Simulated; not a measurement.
Input file for the program: R-PBE/def2-TZVPP on C4H6 (SMILES C=CC=C).

Input for the program:
```yaml
crystal:
  periodic: [false, false, false]
  atoms:
    - {symbol: C, position_ang: [-1.83471754, -0.16736134, 0.03588916]}
    - {symbol: C, position_ang: [-0.57450390, -0.18991621, -0.40090173]}
    - {symbol: C, position_ang: [0.57451072, 0.18987120, 0.40092201]}
    - {symbol: C, position_ang: [1.83471574, 0.16737854, -0.03589618]}
    - {symbol: H, position_ang: [-2.66125714, -0.45941324, -0.59757834]}
    - {symbol: H, position_ang: [-2.07576500, 0.14573494, 1.04519346]}
    - {symbol: H, position_ang: [-0.36727774, -0.50910691, -1.41864034]}
    - {symbol: H, position_ang: [0.36728457, 0.50906851, 1.41865887]}
    - {symbol: H, position_ang: [2.66125775, 0.45944335, 0.59756193]}
    - {symbol: H, position_ang: [2.07575254, -0.14569882, -1.04520885]}
basis:
  gaussian:
    orbitals: def2-TZVPP
hamiltonian:
  xc: {name: PBE}
scf: {lower_state_search: off}
```

**Question.** Predict the final total energy.

**Answer.** -155.8311 hartree.
